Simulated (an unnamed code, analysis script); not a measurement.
# Calculated records

```
CrBr2: spin spirals and exchange
1.0
     3.74467   -1.83106    0.00000
     3.74467    1.83106    0.00000
    -0.72685    0.00000    6.46595
Cr Br
1 2
Direct
  0.00000 0.00000 0.00000
  0.64577 0.64577 0.23323
  0.35423 0.35423 0.76677
# method: PBE with U = 3.5 eV on Cr d, PAW set soft_2; spin spirals by the generalised Bloch theorem, no spin–orbit coupling (and 2 further levels or steps)
# program: the unnamed code and analysis script 1
# settings of one run: cutoff 420 eV, 8×8×4 k-mesh, Fermi-Dirac occupations, smearing width 0.05 eV, cone angle 90 °, wavevectors 7, starting moments 3.59 0 0 μB
# cost: 8 runs, 24 min in all on 1 thread of Arm Neoverse V2, shared host (the runs of this entry)
# notes: The program’s warnings: symmetry auto disabled. No spin model is given, since the independent points are too few for the number of shells that the script fitted.
# lowest point of the path: q = (-0.5, -0.5, 0), -5.56 meV a magnetic atom from q = 0
# highest point: 0.0190 meV a magnetic atom
```

[Logs and program files are shortened in this print: banners, set-up blocks, solver, clock and traceback lines can be left out without a mark of their own.]

[Logs are printed without paths, hosts, clocks, repeated set-up lines and the standing remarks that a program may print on its own settings, such as how far it seeks lower states.]

[Hosts, paths, dates, database ids (printed as entryN), source tags and the programs' standing remarks are cut or masked in the printed files.]
